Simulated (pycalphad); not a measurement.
Source of the numbers: pycalphad with the COST 507 light-alloy database (1999); pressure 1 atm. The data set is of 1999 and partly superseded.

## Al-0.24Sn-0.1Zn (at.%): equilibrium cooling sequence

```tsv
T (K)	phases above	phases below
931.5	liquid	fcc + liquid
501.7	fcc + liquid	bct (Sn) + fcc
```

Changes were sought between steps of 20 K, so a narrower field can be missed.
